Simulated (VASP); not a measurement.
# BiClO: input slips in a band-gap run and what they do

Some runs for the gap of BiClO get a fault in the input on purpose. Which of them show, and how? The starting structure is a measured crystal structure from the Crystallography Open Database. Cell and atoms stay as given unless a step says otherwise.

Method: Kohn-Sham DFT with plane waves and PAW; LDA, in VASP 6.6.1.

**1. Set-up**

It takes space group P4/nmm (No. 129, tetragonal). The conventional cell has a = 3.886 Å, b = 3.886 Å, c = 7.349 Å, α = 90.00°, β = 90.00°, γ = 90.00°. Nearest to Bi lie 4 O at 2.31 Å and 4 Cl at 3.06 Å. Nearest to Cl lie 4 Bi at 3.06 Å. Nearest to O lie 4 Bi at 2.31 Å. Farther neighbours and most contacts between anions are not listed.

**2. Reference bands**

INCAR reads:

```
SYSTEM = BiClO
PREC = Accurate
ENCUT = 460
EDIFF = 1E-06
NELM = 100
ISMEAR = 0
SIGMA = 0.03
LREAL = .FALSE.
ALGO = Normal
GGA = CA
NBANDS = 44
LORBIT = 11
LWAVE = .FALSE.
LCHARG = .FALSE.
KPAR = 4
```

POSCAR reads:

```
BiClO
1.0
    3.8855100000      0.0000000000      0.0000000000
    0.0000000000      3.8855100000      0.0000000000
    0.0000000000      0.0000000000      7.3489000000
Bi Cl O
2 2 2
Direct
    0.0000000000      0.5000000000      0.6709600000
    0.5000000000      0.0000000000      0.3290400000
    0.5000000000      0.0000000000      0.8528000000
    0.0000000000      0.5000000000      0.1472000000
    0.5000000000      0.5000000000      0.5000000000
    0.0000000000      0.0000000000      0.5000000000
```

KPOINTS reads:

```
Automatic mesh
0
Gamma
6 6 4
0 0 0
```

KPOINTS_OPT reads:

```
Line mode
8
Line-mode
Reciprocal
  0.00000000   0.00000000   0.00000000 GAMMA
  0.00000000   0.50000000   0.00000000 X

  0.00000000   0.50000000   0.00000000 X
  0.50000000   0.50000000   0.00000000 M

  0.50000000   0.50000000   0.00000000 M
  0.00000000   0.00000000   0.00000000 GAMMA

  0.00000000   0.00000000   0.00000000 GAMMA
  0.00000000   0.00000000   0.50000000 Z

  0.00000000   0.00000000   0.50000000 Z
  0.00000000   0.50000000   0.50000000 R

  0.00000000   0.50000000   0.50000000 R
  0.50000000   0.50000000   0.50000000 A

  0.50000000   0.50000000   0.50000000 A
  0.00000000   0.00000000   0.50000000 Z

  0.00000000   0.50000000   0.00000000 X
  0.00000000   0.50000000   0.50000000 R

  0.50000000   0.50000000   0.00000000 M
  0.50000000   0.50000000   0.50000000 A
```

PAW data sets: Bi_d, Cl and O (LDA family, release 64).

Launch:

```
$ mpirun -np 4 vasp_std
```

Output:

```text
[banner, memory and clock lines left out]
running    4 mpi-ranks, on    1 nodes
 distrk:  each k-point on    1 cores,    4 groups
 distr:  one band on    1 cores,    1 groups

 POSCAR found type information on POSCAR BiClO
 POSCAR found :  3 types and       6 ions
 LDA part: xc-table for (Slater(with rela. corr.)+CA(PZ))
 , standard interpolation
 POSCAR, INCAR and KPOINTS ok, starting setup
 FFT: planning ... GRIDC
 FFT: planning ... GRID_SOFT
 FFT: planning ... GRID
 WAVECAR not read
 entering main loop
       N       E                     dE             d eps       ncg     rms          rms(c)
DAV:   1     0.628485985726E+03    0.62849E+03   -0.25318E+04  2648   0.136E+03
DAV:   2     0.559694444678E+02   -0.57252E+03   -0.53680E+03  2712   0.399E+02
DAV:   3    -0.329712876304E+02   -0.88941E+02   -0.86326E+02  3100   0.162E+02
DAV:   4    -0.372351551835E+02   -0.42639E+01   -0.42397E+01  3132   0.375E+01
DAV:   5    -0.373906269979E+02   -0.15547E+00   -0.15541E+00  3752   0.730E+00    0.123E+01
DAV:   6    -0.332673885666E+02    0.41232E+01   -0.11727E+01  3964   0.343E+01    0.556E+00
DAV:   7    -0.330794808495E+02    0.18791E+00   -0.29462E+00  2996   0.798E+00    0.306E+00
DAV:   8    -0.330400842631E+02    0.39397E-01   -0.47952E-01  3092   0.308E+00    0.129E+00
DAV:   9    -0.330270317973E+02    0.13052E-01   -0.30970E-02  3944   0.127E+00    0.387E-01
DAV:  10    -0.330265857984E+02    0.44600E-03   -0.96712E-03  3376   0.625E-01    0.969E-02
DAV:  11    -0.330265955031E+02   -0.97047E-05   -0.60152E-04  3452   0.132E-01    0.396E-02
DAV:  12    -0.330265896092E+02    0.58939E-05   -0.73844E-05  3388   0.554E-02    0.846E-03
DAV:  13    -0.330265903662E+02   -0.75698E-06   -0.17004E-05  3164   0.188E-02    0.657E-03
DAV:  14    -0.330265900382E+02    0.32806E-06   -0.16616E-06  2072   0.679E-03
   1 F= -.33026590E+02 E0= -.33026590E+02  d E =-.540364E-29
 Start KPOINTS_OPT (optional k-point list driver)
k-point batch [1-30\72]
       N       E                     dE             ncg
DAV:   1     0.806516378520E+04   -0.20268E+05     2656
DAV:   2    -0.869372871086E+04   -0.16759E+05     2656
DAV:   3    -0.112874574488E+05   -0.25937E+04     3084
DAV:   4    -0.114129555607E+05   -0.12550E+03     3128
DAV:   5    -0.114172467497E+05   -0.42912E+01     3760
DAV:   6    -0.114173497531E+05   -0.10300E+00     3424
DAV:   7    -0.114173550732E+05   -0.53200E-02     4012
DAV:   8    -0.114173551157E+05   -0.42561E-04     3272
DAV:   9    -0.114173551162E+05   -0.49700E-06     2256
[...]
k-point batch [61-72\72]
       N       E                     dE             ncg
DAV:   1     0.286596754683E+05   -0.17629E+05     1064
DAV:   2     0.219600220282E+05   -0.66997E+04     1064
DAV:   3     0.209326669080E+05   -0.10274E+04     1252
DAV:   4     0.208854519851E+05   -0.47215E+02     1292
DAV:   5     0.208837715480E+05   -0.16804E+01     1508
DAV:   6     0.208837402435E+05   -0.31305E-01     1392
DAV:   7     0.208837389893E+05   -0.12542E-02     1552
DAV:   8     0.208837389778E+05   -0.11569E-04     1416
DAV:   9     0.208837389776E+05   -0.15985E-06      888
```

Run time: 42 s. Hardware: 4 MPI ranks of AMD EPYC 9R45, shared host; peak memory 1.1 GiB; 2.7 min of CPU time.

The logs omit lines about the potential files and the build; timing stands in the text.

Parts of OUTCAR (step 2):

```text
ion  position               nearest neighbor table
   1  0.000  0.500  0.671-   5 2.31   6 2.31   6 2.31   5 2.31   3 3.06   3 3.06   3 3.06   3 3.06
                             2 3.72   2 3.72   2 3.72   2 3.72
   2  0.500  0.000  0.329-   5 2.31   6 2.31   5 2.31   6 2.31   4 3.06   4 3.06   4 3.06   4 3.06
                             1 3.72   1 3.72   1 3.72   1 3.72
   3  0.500  0.000  0.853-   1 3.06   1 3.06   1 3.06   1 3.06
   4  0.000  0.500  0.147-   2 3.06   2 3.06   2 3.06   2 3.06
   5  0.500  0.500  0.500-   1 2.31   2 2.31   2 2.31   1 2.31
   6  0.000  0.000  0.500-   1 2.31   2 2.31   1 2.31   2 2.31

  LATTYP: Found a simple tetragonal cell.
 ALAT       =     3.8855100000
 C/A-ratio  =     1.8913604649

 Subroutine GETGRP returns: Found 16 space group operations
 (whereof  8 operations were pure point group operations)

The static configuration has the point symmetry D_2d.
 The point group associated with its full space group is D_4h.

 Found     30 irreducible k-points:

   k-points           NKPTS =     30   k-points in BZ     NKDIM =     30   number of bands    NBANDS=     44

   dimension x,y,z NGX =    28 NGY =   28 NGZ =   54
   dimension x,y,z NGXF=    56 NGYF=   56 NGZF=  108

   ENCUT  =  460.0 eV  33.81 Ry    5.81 a.u.   6.79  6.79 12.85*2*pi/ulx,y,z

   NELECT =      56.0000    total number of electrons

 k-points in reciprocal lattice and weights: Automatic mesh
   0.00000000  0.00000000  0.00000000       0.007
   0.16666667  0.00000000  0.00000000       0.028
   0.33333333  0.00000000  0.00000000       0.028
   0.50000000  0.00000000  0.00000000       0.014
   0.16666667  0.16666667  0.00000000       0.028
   0.33333333  0.16666667  0.00000000       0.056
   0.50000000  0.16666667  0.00000000       0.028
   0.33333333  0.33333333  0.00000000       0.028
   0.50000000  0.33333333  0.00000000       0.028
[...]
0.50000000  0.33333333  0.50000000       0.028
   0.50000000  0.50000000  0.50000000       0.007

 average (electrostatic) potential at core
       1-105.2401       2-105.2401       3 -93.0060       4 -93.0060       5 -70.3710
       6 -70.3710

 E-fermi :   4.7534

 k-point     1 :       0.0000    0.0000    0.0000
  band No.  band energies     occupation
    ...
     24       3.1194      2.00000
     25       3.5075      2.00000
     26       3.5075      2.00000
     27       3.5710      2.00000
     28       3.7737      2.00000
     29       7.5551      0.00000
     30       8.2306      0.00000
     31       9.7909      0.00000
     32       9.7909      0.00000
     33      11.6723      0.00000
    ...

 k-point     2 :       0.1667    0.0000    0.0000
  band No.  band energies     occupation
    ...
     24       3.1936      2.00000
     25       3.5048      2.00000
     26       3.9606      2.00000
     27       3.9866      2.00000
     28       3.9909      2.00000
     29       8.2749      0.00000
     30       8.6603      0.00000
     31       9.3922      0.00000
     32       9.6226      0.00000
     33      10.7138      0.00000
    ...

 k-point     3 :       0.3333    0.0000    0.0000
  band No.  band energies     occupation
    ...
     24       3.3775      2.00000
     25       3.5742      2.00000
     26       3.9999      2.00000
     27       4.3305      2.00000
     28       4.4405      2.00000
     29       8.8585      0.00000
     30       9.4208      0.00000
     31       9.5934      0.00000
     32       9.7535      0.00000
     33       9.7543      0.00000
    ...

  Total       -2.2580478     -2.2580478     -1.9475509      0.0000000      0.0000000      0.0000000
  in kB      -32.6080870    -32.6080870    -28.1242528      0.0000000      0.0000000      0.0000000
  external PRESSURE =     -31.1134756 kB  Pullay stress =       0.0000000 kB

  energy-cutoff  :      460.00
  volume of cell :      110.95
      direct lattice vectors                 reciprocal lattice vectors
     3.885510000  0.000000000  0.000000000     0.257366472  0.000000000  0.000000000
     0.000000000  3.885510000  0.000000000     0.000000000  0.257366472  0.000000000
     0.000000000  0.000000000  7.348900000     0.000000000  0.000000000  0.136074787

 POSITION                                       TOTAL-FORCE (eV/Angst)
 -----------------------------------------------------------------------------------
      0.00000      1.94276      4.93082         0.000000      0.000000     -0.024431
      1.94276      0.00000      2.41808        -0.000000      0.000000      0.024431
      1.94276      0.00000      6.26714        -0.000000     -0.000000     -0.115531
      0.00000      1.94276      1.08176         0.000000      0.000000      0.115531
      1.94276      1.94276      3.67445         0.000000     -0.000000      0.000000
      0.00000      0.00000      3.67445         0.000000      0.000000      0.000000
 -----------------------------------------------------------------------------------
    total drift:                                0.000000      0.000000      0.000000

  FREE ENERGIE OF THE ION-ELECTRON SYSTEM (eV)
  ---------------------------------------------------
  free  energy   TOTEN  =       -33.0265900382 eV

  energy  without entropy=      -33.0265900382  energy(sigma->0) =      -33.02659004

 total charge
# of ion       s       p       d       tot
------------------------------------------
    1        1.649   0.854  10.014  12.517
    2        1.649   0.854  10.014  12.517
    3        1.599   3.487   0.000   5.086
    4        1.599   3.487   0.000   5.086
    5        1.573   3.402   0.000   4.974
    6        1.573   3.402   0.000   4.974
--------------------------------------------------
tot          9.642  15.486  20.028  45.155

[... 3 further parts left out ...]
```

Spin-orbit coupling is off here; with elements this heavy it can split and shift levels by tenths of an eV, and by up to about 1 eV where a band edge is a 6p state. At this level the cell is under a tension of 3.1 GPa, so at these settings it is away from equilibrium.

The reference gap is 2.477 eV.

**3. Bands with a fixed density without a density file**

A slip made on purpose: a fixed density without a density file. Against step 2 the input has ICHARG = 11 (also changed: NELM).

Edit INCAR of step 2 so:

```diff
@@ -4,3 +4,3 @@
 EDIFF = 1E-06
-NELM = 100
+NELM = 60
 ISMEAR = 0
@@ -15 +15,2 @@
 KPAR = 4
+ICHARG = 11
```

POSCAR is that of step 2.

KPOINTS is that of step 2.

KPOINTS_OPT is that of step 2.

Launch:

```
$ mpirun -np 4 vasp_std
```

Output:

```text
[banner, memory and clock lines left out]
running    4 mpi-ranks, on    1 nodes
[...]
LDA part: xc-table for (Slater(with rela. corr.)+CA(PZ))
 , standard interpolation
 POSCAR, INCAR and KPOINTS ok, starting setup
[...]
WARNING: CHGCAR is incomplete
|                                                                             |
|     EEEEEEE  RRRRRR   RRRRRR   OOOOOOO  RRRRRR      ###     ###     ###     |
|     E        R     R  R     R  O     O  R     R     ###     ###     ###     |
|     E        R     R  R     R  O     O  R     R     ###     ###     ###     |
|     EEEEE    RRRRRR   RRRRRR   O     O  RRRRRR       #       #       #      |
|     E        R   R    R   R    O     O  R   R                               |
|     E        R    R   R    R   O     O  R    R      ###     ###     ###     |
|     EEEEEEE  R     R  R     R  OOOOOOO  R     R     ###     ###     ###     |
|                                                                             |
|     ERROR: charge density could not be read from file CHGCAR for            |
|     ICHARG>10                                                               |
|                                                                             |
|       ---->  I REFUSE TO CONTINUE WITH THIS SICK JOB ... BYE!!! <----       |
|                                                                             |

1
1
1
1
```

Wall time 3.8 s (4 MPI ranks).

VASP stopped with this message: “ERROR: charge density could not be read from file CHGCAR for ICHARG>10”.

**4. Bands with a k mesh far too coarse and no band path**

A slip made on purpose: a k mesh far too coarse and no band path. Against step 2 the input has a 1×1×1 mesh and no band path (also changed: NELM, NBANDS, NCORE and KPAR).

Edit INCAR of step 3 so:

```diff
@@ -10,3 +10,3 @@
 GGA = CA
-NBANDS = 44
+NBANDS = 34
 LORBIT = 11
@@ -14,3 +14,2 @@
 LCHARG = .FALSE.
-KPAR = 4
-ICHARG = 11
+NCORE = 4
```

POSCAR is that of step 3.

KPOINTS reads:

```
Automatic mesh
0
Gamma
1 1 1
0 0 0
```

Launch:

```
$ mpirun -np 4 vasp_std
```

Output:

```text
[banner, memory and clock lines left out]
running    4 mpi-ranks, on    1 nodes
[...]
LDA part: xc-table for (Slater(with rela. corr.)+CA(PZ))
 , standard interpolation
 POSCAR, INCAR and KPOINTS ok, starting setup
[...]
entering main loop
       N       E                     dE             d eps       ncg     rms          rms(c)
DAV:   1     0.618520572592E+03    0.61852E+03   -0.27526E+04    68   0.176E+03
DAV:   2     0.632880825899E+02   -0.55523E+03   -0.54232E+03    68   0.470E+02
DAV:   3    -0.290333279921E+02   -0.92321E+02   -0.90664E+02    84   0.192E+02
DAV:   4    -0.336882478072E+02   -0.46549E+01   -0.46384E+01    80   0.475E+01
[...]
DAV:  13    -0.274998673653E+02    0.10393E-04   -0.13034E-04    88   0.530E-02    0.906E-03
DAV:  14    -0.274998669359E+02    0.42946E-06   -0.16931E-05    86   0.227E-02    0.313E-03
DAV:  15    -0.274998668917E+02    0.44164E-07   -0.36957E-06    72   0.112E-02
   1 F= -.27499867E+02 E0= -.27499867E+02  d E =-.597176E-15
```

Run time: 1.4 s. Hardware: 4 MPI ranks; peak memory 0.41 GiB.

Parts of OUTCAR (step 4):

```text
  Total       13.7662086     13.7662086    -16.1617382      0.0000000      0.0000000     -0.0000000
  in kB      198.7954903    198.7954903   -233.3889285      0.0000000      0.0000000     -0.0000000
  external PRESSURE =      54.7340173 kB  Pullay stress =       0.0000000 kB

 POSITION                                       TOTAL-FORCE (eV/Angst)
 -----------------------------------------------------------------------------------
      0.00000      1.94276      4.93082         0.000000     -0.000000     -0.374831
      1.94276      0.00000      2.41808         0.000000     -0.000000      0.374831
      1.94276      0.00000      6.26714         0.000000      0.000000     -1.418307
      0.00000      1.94276      1.08176         0.000000     -0.000000      1.418307
      1.94276      1.94276      3.67445        -0.000000      0.000000      0.000000
      0.00000      0.00000      3.67445         0.000000     -0.000000      0.000000
 -----------------------------------------------------------------------------------
    total drift:                                0.000000      0.000000      0.000000

  FREE ENERGIE OF THE ION-ELECTRON SYSTEM (eV)
  ---------------------------------------------------
  free  energy   TOTEN  =       -27.4998668917 eV

  energy  without entropy=      -27.4998668917  energy(sigma->0) =      -27.49986689

[... 1 part as in an earlier step ...]

[... 2 further parts left out ...]
[key lines of the parts left out:]
E-fermi :   4.5558
```

With a k mesh far too coarse and no band path the gap is 3.369 eV, +0.892 eV from the reference, read on the mesh alone.

(Part 1 of 2 ends here.)

[Lines on the potential files, build, host, timing and source positions are cut from VASP's logs without a mark.]

[Logs are printed without paths, hosts, clocks, repeated set-up lines and the standing remarks that a program may print on its own settings, such as how far it seeks lower states.]

[Hosts, paths, dates, database ids (printed as entryN), source tags and the programs' standing remarks are cut or masked in the printed files.]
